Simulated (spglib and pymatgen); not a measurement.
# La₄MgIr: a form to analyse

Data:

```yaml
crystal:
  lattice:
    - [0.00000, 7.20763, 7.20763]
    - [7.20763, 0.00000, 7.20763]
    - [7.20763, 7.20763, 0.00000]
  atoms:
    - { symbol: La, position: [0.44014, 0.44014, 0.05986] }
    - { symbol: La, position: [0.05986, 0.44014, 0.44014] }
    - { symbol: La, position: [0.05986, 0.05986, 0.44014] }
    - { symbol: La, position: [0.44014, 0.05986, 0.05986] }
    - { symbol: La, position: [0.05986, 0.44014, 0.05986] }
    - { symbol: La, position: [0.44014, 0.05986, 0.44014] }
    - { symbol: La, position: [0.68838, 0.31162, 0.68838] }
    - { symbol: La, position: [0.31162, 0.68838, 0.31162] }
    - { symbol: La, position: [0.68838, 0.31162, 0.31162] }
    - { symbol: La, position: [0.31162, 0.68838, 0.68838] }
    - { symbol: La, position: [0.31162, 0.31162, 0.68838] }
    - { symbol: La, position: [0.68838, 0.68838, 0.31162] }
    - { symbol: La, position: [0.84481, 0.46557, 0.84481] }
    - { symbol: La, position: [0.84481, 0.84481, 0.46557] }
    - { symbol: La, position: [0.84481, 0.84481, 0.84481] }
    - { symbol: La, position: [0.46557, 0.84481, 0.84481] }
    - { symbol: Mg, position: [0.07797, 0.07797, 0.76609] }
    - { symbol: Mg, position: [0.07797, 0.07797, 0.07797] }
    - { symbol: Mg, position: [0.76609, 0.07797, 0.07797] }
    - { symbol: Mg, position: [0.07797, 0.76609, 0.07797] }
    - { symbol: Ir, position: [0.64089, 0.07733, 0.64089] }
    - { symbol: Ir, position: [0.64089, 0.64089, 0.07733] }
    - { symbol: Ir, position: [0.64089, 0.64089, 0.64089] }
    - { symbol: Ir, position: [0.07733, 0.64089, 0.64089] }
```

### Question
Reduce this cell to its standard setting and name the space group.

### Answer
Cubic, point group -43m, Pearson symbol cF96; the primitive cell holds 24 atoms. Sites, in one of the equivalent choices of origin:

Space group F-43m (No. 216); a = b = c = 14.415 Å, α = β = γ = 90.00°

| atom | site | symmetry | x | y | z |
|---|---|---|---|---|---|
| La | 24g | 2.mm | 0.2500 | 0.2500 | 0.5599 |
| La | 24f | 2.mm | 0.0000 | 0.0000 | 0.3116 |
| La | 16e | .3m | 0.1552 | 0.1552 | 0.1552 |
| Mg | 16e | .3m | 0.9220 | 0.9220 | 0.9220 |
| Ir | 16e | .3m | 0.3591 | 0.3591 | 0.3591 |

Coordinates from mp-570078 of the Materials Project (computed, not measured). Worked out with spglib and pymatgen to 0.01 Å.
